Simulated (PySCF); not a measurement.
Gas-phase reaction: 3 In(CH3)3 + C3H6 (cyclic) = 3 InCH3 + 3 C3H8

Energies from PySCF, thermal terms from the rigid-rotor harmonic-oscillator model, ideal gas at 1 bar. † marks an energy on the PBE0/def2-TZVP geometry and frequencies. CCSD(T) freezes the core. All species are closed-shell singlets. B3LYP is the form with VWN-RPA correlation. In: scalar-relativistic def2 core potential, no spin-orbit coupling. Methyl groups turn as free rotors in In(CH3)3. InCH3: computed as isolated molecules; such fragments, hydroxides, amides, oligomers or adducts are transient or little studied in the gas. CCSD(T) isn't extrapolated to the basis-set limit. The harmonic model lacks anharmonicity and excited electronic states, which grow with temperature; levels with a mode under 35 cm⁻¹ are left out. Internal rotation in C3H8 is treated as a harmonic vibration of one conformer, which makes the entropy rough. Soft modes under 120 cm⁻¹ make the harmonic entropy rough for In(CH3)3.

ΔH° and ΔS° at 298 K: B3LYP/def2-TZVP† -201 kJ, 234 J/K; BLYP/def2-TZVP† -217 kJ, 234 J/K; CCSD(T)/def2-SVP† -201 kJ, 234 J/K.

Problem. With the heat capacities included, give log10 K (1 bar) at 600, 1000, 1600, 1800, 2000 K from B3LYP/def2-TZVP†, BLYP/def2-TZVP†, CCSD(T)/def2-SVP†.

Solution. 
| T (K) | B3LYP/def2-TZVP† | BLYP/def2-TZVP† | CCSD(T)/def2-SVP† |
|---|---|---|---|
| 600 | 29.4 | 30.7 | 29.4 |
| 1000 | 21.9 | 22.7 | 21.9 |
| 1600 | 17.6 | 18.1 | 17.6 |
| 1800 | 16.8 | 17.3 | 16.8 |
| 2000 | 16.2 | 16.6 | 16.2 |
